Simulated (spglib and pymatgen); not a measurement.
# Cs₂RbInF₆: a form to analyse

Space group Fm-3m (No. 225); a = 9.6385 Å, b = 9.6385 Å, c = 9.6385 Å, α = 90.00°, β = 90.00°, γ = 90.00°

| atom | site | symmetry | x | y | z |
|---|---|---|---|---|---|
| Cs | 8c | -43m | 0.2500 | 0.2500 | 0.2500 |
| Rb | 4b | m-3m | 0.5000 | 0.5000 | 0.5000 |
| In | 4a | m-3m | 0.0000 | 0.0000 | 0.0000 |
| F | 24e | 4m.m | 0.0000 | 0.0000 | 0.2194 |

**Question.** Which lines does a powder of this crystal give with Cu Kα1 radiation (λ = 1.54056 Å)?

**Answer.** Simulated powder pattern, Cu Kα1, λ = 1.54056 Å (kinematic, ideal powder, no thermal factors, no anomalous dispersion; the 30 strongest lines at most, above 1 %, up to 2θ = 90°):

| 2θ (°) | d (Å) | I/Imax (%) | hkl |
|---|---|---|---|
| 15.91 | 5.565 | 3.5 | (111) |
| 26.13 | 3.408 | 100 | (220) |
| 32.14 | 2.782 | 6.0 | (222) |
| 37.29 | 2.410 | 34 | (400) |
| 46.10 | 1.967 | 41 | (422) |
| 49.07 | 1.855 | 1.1 | (511)+(333) |
| 53.75 | 1.704 | 22 | (440) |
| 60.72 | 1.524 | 20 | (620) |
| 64.03 | 1.453 | 1.5 | (622) |
| 67.24 | 1.391 | 6.8 | (444) |
| 73.46 | 1.288 | 22 | (642) |
| 79.48 | 1.205 | 3.1 | (800) |
| 85.39 | 1.136 | 11 | (822)+(660) |

The structure is the DFT-relaxed one (GGA, GGA+U or r2SCAN) of Materials Project entry mp-989605. Worked out with spglib and pymatgen to 0.01 Å.
